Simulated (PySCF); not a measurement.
Gas-phase reaction: 4 GaH3 + 3 CH3 + 3 C3H5 (allyl) = 4 Ga(CH3)3

Method: PySCF energies plus ideal-gas RRHO corrections (1 bar). S°(298 K) at PBE0/def2-TZVP differs from the NASA 1993 table for C3H5 (allyl) (-17 J/mol/K); whether the harmonic model or the table's entry is off was not settled. † marks an energy on the PBE0/def2-TZVP geometry and frequencies. CCSD(T) freezes the core. Open shells (unrestricted): CH3 (multiplicity 2), C3H5 (allyl) (multiplicity 2); the rest are closed-shell singlets. B3LYP is the form with VWN-RPA correlation. Ga: all electrons, no relativistic terms. Methyl groups turn as free rotors in Ga(CH3)3. GaH3: computed as isolated molecules; such fragments, hydroxides, amides, oligomers or adducts are transient or little studied in the gas. CCSD(T) isn't extrapolated to the basis-set limit. The harmonic model lacks anharmonicity and excited electronic states, which grow with temperature; levels with a mode under 35 cm⁻¹ are left out. Warning, spin contamination: C3H5 (allyl) (CCSD(T)/def2-SVP†, HF/def2-TZVP†).

ΔH° and ΔS° at 298 K: B3LYP/def2-TZVP† -1402 kJ, -806 J/K; CCSD(T)/def2-SVP† -1455 kJ, -806 J/K; HF/def2-TZVP† -971 kJ, -806 J/K; M06-2X/def2-TZVP† -1650 kJ, -806 J/K.

Question: With the heat capacities included, give log10 K (1 bar) at 500, 800, 1200, 1400, 2500 K from B3LYP/def2-TZVP†, CCSD(T)/def2-SVP†, HF/def2-TZVP†, M06-2X/def2-TZVP†.

Answer: 
| T (K) | B3LYP/def2-TZVP† | CCSD(T)/def2-SVP† | HF/def2-TZVP† | M06-2X/def2-TZVP† |
|---|---|---|---|---|
| 500 | 104.3 | 109.8 | 59.2 | 130.1 |
| 800 | 49.0 | 52.5 | 20.9 | 65.2 |
| 1200 | 18.3 | 20.6 | -0.5 | 29.1 |
| 1400 | 9.6 | 11.5 | -6.5 | 18.8 |
| 2500 | -13.4 | -12.3 | -22.4 | -8.2 |
